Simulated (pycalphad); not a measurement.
All values are pycalphad results on the COST 507 light-alloy database (1999) (1 atm), not direct measurements. These are 1990s assessments: newer ones move some temperatures and phases. Diffusion is slow at the low end, where real alloys seldom reach equilibrium.

Molar enthalpy of V-60.8Zr (at.%) in equilibrium (SER reference):

| T (°C) | H (kJ/mol) | phases |
|---|---|---|
| 2127 | 87.78 | liquid |
| 2007 | 82.48 | liquid |
| 1887 | 77.17 | liquid |
| 1767 | 71.97 | liquid |
| 1647 | 66.96 | liquid |
| 1527 | 62.11 | liquid |
| 1407 | 57.44 | liquid |
| 1367 | 55.91 | liquid |
| 1287 | 51.62 | liquid + bcc |
| 1207 | 37.78 | bcc + V2ZR |
| 1167 | 36.38 | bcc + V2ZR |
| 1047 | 32.27 | bcc + V2ZR |
| 927 | 28.32 | V2ZR + bcc |
| 807 | 24.51 | V2ZR + bcc |
| 687 | 18.61 | V2ZR + hcp |
| 567 | 14.73 | V2ZR + hcp |
| 447 | 11.03 | V2ZR + hcp |
| 327 | 7.51 | V2ZR + hcp |

Cooling from 1367 °C to 1207 °C, across the freezing range, releases 18.1 kJ/mol, or 240 J/g. The slope is 38 J/(mol K) in the liquid and 35 J/(mol K) just below the solidus, where it includes any heat of precipitation. Liquidus 1339 °C, solidus 1237 °C. Changes were sought between steps of 40 K, so a narrower field can be missed.

Database names, with the compositions (at.%) that they take in these runs: V2ZR: V 67 Zr 33.
